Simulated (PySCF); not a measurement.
Gas-phase reaction: CH3CHO (ethanal) + 3 CH4 ⇌ 2 C2H6 + CH3OH

Energies from PySCF, thermal terms from the rigid-rotor harmonic-oscillator model, ideal gas at 1 bar. 'Table' is the NASA 1993 thermochemical table (part measured, part estimated). † marks an energy on the PBE0/def2-TZVP geometry and frequencies; other levels use their own. MP2 and CCSD(T) freeze the core. All species are closed-shell singlets. B3LYP is the form with VWN-RPA correlation. MP2 isn't extrapolated to the basis-set limit; its ΔH°(298 K) is 27.4 kJ in def2-SVP and 17.8 kJ in def2-TZVPP. CCSD(T) isn't extrapolated to the basis-set limit; its ΔH°(298 K) is 29.9 kJ in def2-SVP and 21.0 kJ in def2-TZVPP. The harmonic model lacks anharmonicity and excited electronic states, which grow with temperature; levels with a mode under 35 cm⁻¹ are left out. Internal rotation in CH3CHO (ethanal), C2H6, CH3OH is treated as a harmonic vibration of one conformer, which makes the entropy rough.

```json
[
 {"level": "table", "ΔH°(298 K), kJ": "21.4", "minus table": "-", "ΔG°(2500 K), kJ": "341.4"},
 {"level": "B3LYP/def2-TZVP†", "ΔH°(298 K), kJ": "40.6", "minus table": "19.2", "ΔG°(2500 K), kJ": "348.3"},
 {"level": "BLYP/def2-TZVP†", "ΔH°(298 K), kJ": "58.9", "minus table": "37.5", "ΔG°(2500 K), kJ": "366.6"},
 {"level": "CCSD(T)/def2-SVP†", "ΔH°(298 K), kJ": "29.9", "minus table": "8.5", "ΔG°(2500 K), kJ": "337.6"},
 {"level": "M06-2X/def2-TZVP†", "ΔH°(298 K), kJ": "13.4", "minus table": "-8.0", "ΔG°(2500 K), kJ": "321.1"},
 {"level": "MP2/def2-TZVPP†", "ΔH°(298 K), kJ": "17.8", "minus table": "-3.6", "ΔG°(2500 K), kJ": "325.4"},
 {"level": "PBE/def2-SVP", "ΔH°(298 K), kJ": "25.1", "minus table": "3.7", "ΔG°(2500 K), kJ": "336.4"},
 {"level": "PBE0/def2-SVP†", "ΔH°(298 K), kJ": "10.3", "minus table": "-11.1", "ΔG°(2500 K), kJ": "317.9"}
]
```
